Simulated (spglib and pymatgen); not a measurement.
# MgFeAs₂O₇: a form to analyse

```cif
data_As4Fe2Mg2O14
_chemical_formula_sum 'Mg2 Fe2 As4 O14'
_space_group_name_H-M_alt 'C2'
_space_group_IT_number 5
_space_group_name_Hall 'C 2y'
_cell_length_a 6.63970
_cell_length_b 8.79225
_cell_length_c 4.84291
_cell_angle_alpha 90.000
_cell_angle_beta 102.239
_cell_angle_gamma 90.000
loop_
_atom_site_label
_atom_site_type_symbol
_atom_site_symmetry_multiplicity
_atom_site_Wyckoff_symbol
_atom_site_fract_x
_atom_site_fract_y
_atom_site_fract_z
_atom_site_occupancy
Mg1 Mg 2 a 0.00000 0.76070 0.00000 1
Fe1 Fe 2 a 0.00000 0.13848 0.00000 1
As1 As 4 c 0.23599 0.45279 0.40024 1
O1 O 4 c 0.09955 0.94553 0.27488 1
O2 O 4 c 0.23969 0.61508 0.20421 1
O3 O 4 c 0.23382 0.28905 0.21218 1
O4 O 2 b 0.50000 0.98289 0.50000 1
```

Problem. With the formal charges Mg +2, Fe +2, As +5, O -2, give the electrostatic site potentials and the Ewald energy per formula unit.

Solution. Ewald energy -506.49 eV per MgFeAs2O7 (-48869 kJ/mol). Potentials: Mg (2a) -26.40 V, Fe (2a) -25.75 V, As (4c) -53.17 V, O (4c at 0.100, 0.946, 0.275) 27.14 V, O (4c at 0.240, 0.615, 0.204) 25.46 V, O (4c at 0.234, 0.289, 0.212) 25.74 V, O (2b) 31.80 V (zero of potential: the cell average). This is the point-charge term alone, without repulsion, polarisation or covalency.

Coordinates from mp-2218028 of the Materials Project (computed, not measured). Worked out with spglib and pymatgen to 0.01 Å.
